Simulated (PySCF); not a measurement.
HCl5Si2, charge +1, sextet, geometry from GFN2-xTB of the parent state (a state made from the parent by changing its charge; the spin is typed, not shown lowest); BLYP/STO-3G (PySCF).

PySCF was given this input:
```python
from pyscf import gto, scf, dft

mol = gto.Mole()
mol.atom = '''
    Cl    1.791773   -1.984946    0.642784
    Si    1.589230   -0.264871   -0.295013
    Cl    2.335305    1.329881    0.587760
    Si   -1.117582    0.179039   -0.238074
    Cl   -1.511829    0.235555    1.702890
    Cl   -1.282853    1.908107   -1.189136
    Cl   -1.823823   -1.399356   -1.203121
    H     1.751197   -0.315452   -1.736804
'''
mol.basis = 'sto-3g'
mol.charge = 1
mol.spin = 5
mol.verbose = 4
mol.build()

mf = dft.UKS(mol)
mf.xc = 'blyp'
mf.kernel()
```

What the program printed (banner, timings and long lists left out):

```
PySCF version 2.14.0

[INPUT] verbose = 4
[INPUT] num. atoms = 8
[INPUT] num. electrons = 113
[INPUT] charge = 1
[INPUT] spin (= nelec alpha-beta = 2S) = 5
[INPUT] symmetry False subgroup None
[INPUT] Mole.unit = angstrom
[INPUT] Symbol           X                Y                Z      unit          X                Y                Z       unit  Magmom
[...]
nuclear repulsion = 935.000932615084
number of shells = 36
number of NR pGTOs = 192
number of NR cGTOs = 64
basis = sto-3g
ecp = {}

******** <class 'pyscf.dft.uks.UKS'> ********
method = UKS
initial guess = minao
damping factor = 0
level_shift factor = 0
DIIS = <class 'pyscf.scf.diis.CDIIS'>
diis_start_cycle = 1
diis_space = 8
diis_damp = 0
SCF conv_tol = 1e-09
SCF conv_tol_grad = None
SCF max_cycles = 50
direct_scf = True
direct_scf_tol = 1e-13
number electrons alpha = 59  beta = 54
XC library pyscf.dft.libxc version 7.1.2
    S. Lehtola, C. Steigemann, M. J. T. Oliveira, and M. A. L. Marques,  SoftwareX 7, 1–5 (2018)
XC functionals = blyp
    A. D. Becke,  Phys. Rev. A 38, 3098 (1988)
    C. Lee, W. Yang, and R. G. Parr,  Phys. Rev. B 37, 785 (1988)
    B. Miehlich, A. Savin, H. Stoll, and H. Preuss,  Chem. Phys. Lett. 157, 200 (1989)
radial grids:
    Treutler-Ahlrichs [JCP 102, 346 (1995); DOI:10.1063/1.469408] (M4) radial grids

becke partition: Becke, JCP 88, 2547 (1988); DOI:10.1063/1.454033
pruning grids: <function nwchem_prune>
grids dens level: 3
symmetrized grids: False
atomic radii adjust function: <function treutler_atomic_radii_adjust>
small_rho_cutoff = 0
Set gradient conv threshold to 3.16228e-05
tot grids = 142568
init E= -2847.93242552314

cycle= 1 E= -2847.74719362582  delta_E= 0.185  |g|= 0.341  |ddm|= 4.09

cycle= 2 E= -2846.80255242809  delta_E= 0.945  |g|= 0.79  |ddm|= 3.78

cycle= 3 E= -2847.23777522587  delta_E= -0.435  |g|= 0.449  |ddm|= 4.43

cycle= 4 E= -2847.32566123579  delta_E= -0.0879  |g|= 0.394  |ddm|= 4.23

cycle= 5 E= -2847.4517829919  delta_E= -0.126  |g|= 0.288  |ddm|= 4.03

cycle= 6 E= -2847.73188269571  delta_E= -0.28  |g|= 0.284  |ddm|= 2.68

cycle= 7 E= -2847.82608074338  delta_E= -0.0942  |g|= 0.172  |ddm|= 1.81

cycle= 8 E= -2847.777451615  delta_E= 0.0486  |g|= 0.23  |ddm|= 1.94

cycle= 9 E= -2847.73101692085  delta_E= 0.0464  |g|= 0.234  |ddm|= 1.21

cycle= 10 E= -2847.79536408933  delta_E= -0.0643  |g|= 0.182  |ddm|= 0.537

cycle= 11 E= -2847.7001228027  delta_E= 0.0952  |g|= 0.273  |ddm|= 1.95

[...]

cycle= 19 E= -2847.70401854397  delta_E= 0.0204  |g|= 0.287  |ddm|= 0.477

cycle= 20 E= -2847.47853149662  delta_E= 0.225  |g|= 0.411  |ddm|= 1.55

cycle= 21 E= -2847.59712598197  delta_E= -0.119  |g|= 0.311  |ddm|= 1.46

cycle= 22 E= -2847.66613914315  delta_E= -0.069  |g|= 0.264  |ddm|= 0.482

cycle= 23 E= -2847.03558573979  delta_E= 0.631  |g|= 0.51  |ddm|= 3.66

cycle= 24 E= -2847.34634471767  delta_E= -0.311  |g|= 0.366  |ddm|= 2.05

cycle= 25 E= -2847.35772621147  delta_E= -0.0114  |g|= 0.454  |ddm|= 3.77

cycle= 26 E= -2847.78532809952  delta_E= -0.428  |g|= 0.217  |ddm|= 2.33

cycle= 27 E= -2847.50751179519  delta_E= 0.278  |g|= 0.381  |ddm|= 2.04

cycle= 28 E= -2847.56005684301  delta_E= -0.0525  |g|= 0.347  |ddm|= 0.596

cycle= 29 E= -2847.52615910165  delta_E= 0.0339  |g|= 0.366  |ddm|= 0.518

cycle= 30 E= -2847.56575676368  delta_E= -0.0396  |g|= 0.312  |ddm|= 0.855

cycle= 31 E= -2847.65573095799  delta_E= -0.09  |g|= 0.282  |ddm|= 1.72

cycle= 32 E= -2847.8044220135  delta_E= -0.149  |g|= 0.19  |ddm|= 1.96

cycle= 33 E= -2847.52548155609  delta_E= 0.279  |g|= 0.269  |ddm|= 2.09

cycle= 34 E= -2847.69495344864  delta_E= -0.169  |g|= 0.259  |ddm|= 2.77

cycle= 35 E= -2847.58416603505  delta_E= 0.111  |g|= 0.284  |ddm|= 1.84

cycle= 36 E= -2847.8101043444  delta_E= -0.226  |g|= 0.185  |ddm|= 1.74

cycle= 37 E= -2847.70087654363  delta_E= 0.109  |g|= 0.238  |ddm|= 1.68

cycle= 38 E= -2847.6780775325  delta_E= 0.0228  |g|= 0.258  |ddm|= 1.61

cycle= 39 E= -2847.64337729579  delta_E= 0.0347  |g|= 0.344  |ddm|= 0.903

cycle= 40 E= -2847.68411450605  delta_E= -0.0407  |g|= 0.292  |ddm|= 0.434

cycle= 41 E= -2847.72270919184  delta_E= -0.0386  |g|= 0.275  |ddm|= 2.02

cycle= 42 E= -2847.36535859598  delta_E= 0.357  |g|= 0.37  |ddm|= 3.28

cycle= 43 E= -2847.75816476903  delta_E= -0.393  |g|= 0.259  |ddm|= 2.61

cycle= 44 E= -2847.57101274331  delta_E= 0.187  |g|= 0.239  |ddm|= 2.33

cycle= 45 E= -2847.53400442068  delta_E= 0.037  |g|= 0.346  |ddm|= 3.19

cycle= 46 E= -2847.23246836171  delta_E= 0.302  |g|= 0.483  |ddm|= 1.77

cycle= 47 E= -2847.64564253325  delta_E= -0.413  |g|= 0.314  |ddm|= 2.24

cycle= 48 E= -2847.65171732628  delta_E= -0.00607  |g|= 0.271  |ddm|= 0.864

cycle= 49 E= -2847.61509133159  delta_E= 0.0366  |g|= 0.317  |ddm|= 1.71

cycle= 50 E= -2847.56354355432  delta_E= 0.0515  |g|= 0.336  |ddm|= 0.425
SCF not converged.
SCF energy = -2847.56354355432 after 50 cycles  <S^2> = 8.751202  2S+1 = 6.0004006
```

The run did not converge; its last values are not results.
